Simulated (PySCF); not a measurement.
Gas-phase reaction: 2 Mg + Cl₂ → 2 MgCl

Computed with PySCF and rigid-rotor harmonic-oscillator thermochemistry at 1 bar. The comparison is the NASA 1993 polynomial table, which mixes measured and estimated data. After a fit of one offset per element over all species, the range-separated, M06-2X, PBE0/def2-QZVP and CCSD(T)/def2-TZVPP enthalpies, where run, lie to one side of the table for MgCl (-24 kJ/mol): a fault of the table's entry, another state or a shared error of the levels is possible; this was not checked at source. † marks an energy on the PBE0/def2-TZVP geometry and frequencies; other levels use their own. MP2 and CCSD(T) freeze the core. 6-31G* has spherical d functions here. Open shells (unrestricted): MgCl (multiplicity 2); the rest are closed-shell singlets. For Mg the outer core is correlated in a valence basis, which is rough. MP2 isn't extrapolated to the basis-set limit; its ΔH°(298 K) is -462.9 kJ in def2-SVP and -429.3 kJ in def2-TZVPP. CCSD(T) isn't extrapolated to the basis-set limit; its ΔH°(298 K) is -400.8 kJ in def2-SVP and -380.7 kJ in def2-TZVPP. The harmonic model lacks anharmonicity and excited electronic states, which grow with temperature; levels with a mode under 35 cm⁻¹ are left out. The table's entry may be an old estimate for MgCl (not checked at source).

```csv
level,"ΔH°(298 K), kJ",minus table,"ΔG°(2000 K), kJ"
table,-381.2,-,-264.7
CCSD(T)/def2-SVP†,-400.8,-19.6,-284.7
CCSD(T)/def2-TZVPP†,-380.7,0.5,-264.6
HF/6-31G*,-502.9,-121.7,-387.6
HF/def2-TZVP†,-476.9,-95.7,-360.8
MP2/def2-TZVPP†,-429.3,-48.1,-313.2
PBE/def2-SVP,-405.1,-23.9,-286.8
PBE/def2-TZVP†,-374.1,7.1,-258.0
PBE0/def2-QZVP†,-404.5,-23.3,-288.4
PBE0/def2-SVP†,-433.4,-52.2,-317.3
r2SCAN/def2-TZVP†,-449.4,-68.2,-333.3
```
